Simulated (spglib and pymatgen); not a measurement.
This cell was written in a non-standard basis with a shifted origin.

```cif
data_Ba2CaCu2HgO6
_chemical_formula_sum 'Ba2 Ca1 Cu2 Hg1 O6'
_space_group_name_H-M_alt 'P 1'
_space_group_IT_number 1
_cell_length_a 14.17824
_cell_length_b 5.52226
_cell_length_c 13.62992
_cell_angle_alpha 78.312
_cell_angle_beta 15.986
_cell_angle_gamma 90.000
loop_
_space_group_symop_operation_xyz
  'x, y, z'
loop_
_atom_site_label
_atom_site_type_symbol
_atom_site_fract_x
_atom_site_fract_y
_atom_site_fract_z
_atom_site_occupancy
Ba1 Ba 0.91953 0.73522 0.52646 1
Ba2 Ba 0.37935 0.19504 0.60682 1
Ca1 Ca 0.64944 0.46513 0.06664 1
Cu1 Cu 0.53453 0.85022 0.29646 1
Cu2 Cu 0.76435 0.08004 0.83682 1
Hg1 Hg 0.14944 0.46513 0.06664 1
O1 O 0.02837 0.34406 0.80878 1
O2 O 0.99529 0.31098 0.37494 1
O3 O 0.02837 0.84406 0.80878 1
O4 O 0.27051 0.08620 0.32450 1
O5 O 0.30359 0.61928 0.75834 1
O6 O 0.27051 0.58620 0.32450 1
```

Task: Find the space group, the conventional cell and the occupied Wyckoff positions.

Result: Tetragonal, point group 4/mmm, Pearson symbol tP12; the primitive cell holds 12 atoms. Sites, in one of the equivalent choices of origin:

Space group P4/mmm (No. 123); a = b = 3.905 Å, c = 13.059 Å, α = β = γ = 90.00°

```
atom  site  symmetry       x       y       z
----  ----  --------  ------  ------  ------
Ba      2h       4mm  0.5000  0.5000  0.2299
Ca      1d     4/mmm  0.5000  0.5000  0.5000
Cu      2g       4mm  0.0000  0.0000  0.3851
Hg      1a     4/mmm  0.0000  0.0000  0.0000
O       2g       4mm  0.0000  0.0000  0.1542
O       4i      2mm.  0.0000  0.5000  0.3789
```

Coordinates from mp-6879 of the Materials Project (computed, not measured). Worked out with spglib and pymatgen to 0.01 Å.
